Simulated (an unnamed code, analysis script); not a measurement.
## Zigzag V chain, bond 2.614 Å: which texture of moments is lowest: cost of one run

unnamed code; unnamed-code DFT, two collinear spin channels, from typed moments; PBE, PAW default. The cell holds 4 atoms.

File input.yaml:

```yaml
crystal:
  lattice:
    - [12.0, 0.0, 0.0]
    - [0.0, 12.0, 0.0]
    - [0.0, 0.0, 6.2736]
  atoms:
    - { symbol: V, position: [0.4128666667, 0.5, 0.0], spin: 1.5 }
    - { symbol: V, position: [0.4128666667, 0.5, 0.5], spin: 1.5 }
    - { symbol: V, position: [0.5871333333, 0.5, 0.25], spin: 1.5 }
    - { symbol: V, position: [0.5871333333, 0.5, 0.75], spin: 1.5 }
magnetization:
  spin_polarized: true
kpoints:
  mp_grid: { grid: [1, 1, 4] }
hamiltonian:
  xc: pbe
scf:
  occupations: { method: fermi_dirac, width: 0.1 }
  max_iter: 120
  convergence: { dr2_threshold: 1.0e-08 }
```

On the command line:

```sh
dft run input.yaml --threads 4 --pin off --max-ram 8192MiB --backend cpu --events-out ev --progress --plain --runs-dir out
```

The cutoff in use is 420 eV. For reference, a run of the same kind (4 atoms, 9 k-points, 64 bands, 17,637 plane waves and two-component spinors; 59 SCF cycles) took 12 min and 4.5 GiB on the same hardware.

In doubt: warnings of the run leave room for a lower electronic state (in some of the runs), so energies may not be the lowest and differences between runs may mislead.

**Question.** How long does this run take on 4 threads of Arm Neoverse N1, shared host, and how much memory does it need?

A cutoff of 420 eV is a sphere of radius 10.5 Å⁻¹, so a cell of 903 Å³ holds about V·G³/6π² = 17,655 plane waves. Symmetry cuts the 1×1×4 mesh from 4 to 3 points. The run has 3 k-points, 35 bands, 17,637 plane waves and two spins. Taking the work of a cycle as k-points × spins × bands × plane waves, that is 0.18 times the reference, or 2.2 min at the reference's 59 cycles. The run needed 24 SCF cycles, which makes it about 53 s. One copy of the wavefunctions takes 0.055 GiB at 16 bytes a coefficient, against 0.3 GiB in the reference; grids, projectors and work arrays come on top. Measured: about 46 s, with a peak of 1.2 GiB. The estimate holds within 25 %.

[Logs and program files are shortened in this print: banners, set-up blocks, solver, clock and traceback lines can be left out without a mark of their own.]

[Logs are printed without paths, hosts, clocks, repeated set-up lines and the standing remarks that a program may print on its own settings, such as how far it seeks lower states.]

[Hosts, paths, dates, database ids (printed as entryN), source tags and the programs' standing remarks are cut or masked in the printed files.]
